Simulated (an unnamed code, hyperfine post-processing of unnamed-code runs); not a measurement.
# A contact shift by hand: 7Li in Li2CoSnP2O8

A spin-polarised calculation (DFT, PBEsol+U, plane-wave PAW, default files (PAW set soft_2), collinear spin, scalar-relativistic; the unnamed code) with all Co moments parallel (S = 1.5 each) puts a spin density ρ↑ − ρ↓ of 0.00216 e/Å³, counted along the moments, at one Li nucleus (4 Co through links of 116° (2) and 126° (2)). Take g = 2, spin-only moments and Θ = 0 K (a pure Curie law); γ/2π of 7Li is 16.5483 MHz/T.

**Task.** Find the contact field, the hyperfine constant and the contact shift at 298 K and 360 K, supposing that the crystal is a paramagnet with these local moments at both.

1. A spin density ρ_s carries a moment density μB ρ_s, and the contact field is B_c = (2μ₀/3) μB ρ_s. For 1 e/Å³ that is 7.769 T, so B_c = 0.01678 T.

2. With H = A S·I summed over the ions, A = γB_c/(2πS) = 16.5483 × 0.01678 / 1.5 = 0.185 MHz.

3. In a field B0 the paramagnet reaches only a fraction of saturation, M/M_sat = g μB (S + 1) B0 / [3 k_B (T − Θ)]. At 298 K this is 3.7568e-03 per tesla, or 4.40 % at 11.7 T.

4. The shift is that fraction of B_c over B0, so B0 drops out: δ = 0.01678 × 3.7568e-03 × 10⁶ = 63 ppm at 298 K.

5. At 360 K it scales by (298 − Θ)/(360 − Θ) = 0.828, to 52 ppm.

6. The sign says that the spin at the nucleus is parallel to the Co moments, as where half-filled orbitals delocalise onto the site. Over this level and the 2 others of the session's ladder with the same moment and an open gap (any hybrids aside), the field runs from 0.0144 to 0.0196 T. Orbital and pseudocontact parts are not included.

Measured cost of this study's runs, whether or not they are used above (unnamed code, Li2CoSnP2O8, 28 atoms, cutoff 420 eV), all on 4 threads of Arm Neoverse V1, shared host:

| run | level | k-mesh | runs | wall time |
| --- | --- | --- | --- | --- |
| relaxation of atoms and fields at the nuclei | PBEsol+U, spin-polarised | 5×4×2 | 1 | 3.9 min |
| SCF and fields at the nuclei | PBEsol+U, spin-polarised | 5×4×2 | 2 | 92 s to 2.5 min each |
| SCF and fields at the nuclei | LDA+U, spin-polarised | 5×4×2 | 1 | 67 s |
| SCF and fields at the nuclei | PBEsol, spin-polarised | 5×4×2 | 1 | 58 s |
| SCF and fields at the nuclei (altered settings) | PBEsol+U, spin-polarised | 6×5×2 | 1 | 7.1 min |

[Hosts, paths, dates, database ids (printed as entryN), source tags and the programs' standing remarks are cut or masked in the printed files.]
